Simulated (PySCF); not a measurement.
Gas-phase reaction: 2 C₃H₈ + 2 C₂H₂ (acetylene) ⇌ 5 C₂H₄

Energies from PySCF, thermal terms from the rigid-rotor harmonic-oscillator model, ideal gas at 1 bar. 'Table' is the NASA 1993 thermochemical table (part measured, part estimated). † marks an energy on the PBE0/def2-TZVP geometry and frequencies; other levels use their own. CCSD(T) freezes the core. 6-31G* has spherical d functions here. All species are closed-shell singlets. B3LYP is the form with VWN-RPA correlation. CCSD(T) isn't extrapolated to the basis-set limit; its ΔH°(298 K) is 19.2 kJ in def2-SVP and 13.7 kJ in def2-TZVPP. The harmonic model lacks anharmonicity and excited electronic states, which grow with temperature; levels with a mode under 35 cm⁻¹ are left out. Internal rotation in C₃H₈ is treated as a harmonic vibration of one conformer, which makes the entropy rough.

log10 K (1 bar standard state):

```tsv
T (K)	table	B3LYP/6-31G*	CCSD(T)/def2-SVP†	CCSD(T)/def2-TZVPP†	HF/6-31G*
500	6.3	8.3	6.1	6.7	8.5
800	6.6	7.9	6.6	7.0	8.2
1200	6.7	7.6	6.7	6.9	7.9
1400	6.7	7.4	6.7	6.9	7.8
1800	6.6	7.1	6.6	6.8	7.6
```
Ten kJ in ΔG° is worth 1.04 decades in K at 500 K and 0.29 at 1800 K.
